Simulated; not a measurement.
Band structure of InCuSe2 (I-42d, 8 atoms in the cell).

```
InCuSe2
1.0
   -2.93784     2.93784     5.89898
    2.93784    -2.93784     5.89898
    2.93784     2.93784    -5.89898
In Cu Se
2 2 4
Cartesian
  0.00000   0.00000   5.89898
  2.93784   0.00000   2.94949
  0.00000   0.00000   0.00000
  0.00000   2.93784   2.94949
  1.29359   1.46892   1.47475
 -1.46892   1.64425   4.42424
  1.64425   1.46892   7.37373
  4.40675   1.29359  -1.47475
```

Method of the run: PBE, PAW files (plane waves).

Settings: basis.ecutwfc = 30.9 Ry; kpoints.mp_grid.grid = 5 5 5; hamiltonian.xc = pbe; hamiltonian.pseudopotentials = {kind: paw} (the program's default PAW files); scf.occupations.method = gaussian; scf.occupations.width = 0.0073 Ry; kpoints.band_path.npoints = 6.

The starting cell comes from a database of computed structures (which also holds hypothetical and non-ambient phases and stackings), without a prior relaxation at this level. Its lattice was rescaled by a random factor within 2.5 % of one. Spin polarisation is off. The run gives no clean gap (levels at the Fermi energy touch, overlap or are partly filled at this smearing), which alone does not show that the compound is a metal.

Levels in eV from the Fermi level, bands 61 to 68:
```json
[
 {"point": "Γ", "61": "-1.45", "62": "-0.42", "63": "-0.05", "64": "-0.05", "65": "-0.03", "66": "1.82", "67": "1.88", "68": "3.77"},
 {"point": "X", "61": "-0.81", "62": "-0.81", "63": "-0.48", "64": "-0.48", "65": "0.78", "66": "0.78", "67": "3.03", "68": "3.03"},
 {"point": "Y", "61": "-0.82", "62": "-0.82", "63": "-0.62", "64": "-0.62", "65": "1.02", "66": "1.02", "67": "3.43", "68": "3.43"},
 {"point": "S", "61": "-1.30", "62": "-0.98", "63": "-0.72", "64": "-0.59", "65": "1.70", "66": "1.91", "67": "2.33", "68": "3.21"},
 {"point": "Z", "61": "-1.07", "62": "-1.07", "63": "-0.81", "64": "-0.81", "65": "1.51", "66": "1.51", "67": "1.91", "68": "1.91"},
 {"point": "S1", "61": "-1.30", "62": "-0.98", "63": "-0.72", "64": "-0.59", "65": "1.70", "66": "1.91", "67": "2.33", "68": "3.21"},
 {"point": "N", "61": "-1.19", "62": "-1.11", "63": "-0.95", "64": "-0.52", "65": "1.77", "66": "2.10", "67": "3.02", "68": "3.64"},
 {"point": "P", "61": "-0.78", "62": "-0.78", "63": "-0.67", "64": "-0.67", "65": "1.08", "66": "1.08", "67": "2.85", "68": "2.85"},
 {"point": "Y1", "61": "-0.82", "62": "-0.82", "63": "-0.62", "64": "-0.62", "65": "1.02", "66": "1.02", "67": "3.43", "68": "3.43"}
]
```

No band crosses the Fermi level by more than 0.03 eV along this path.

Keys are those of the program.
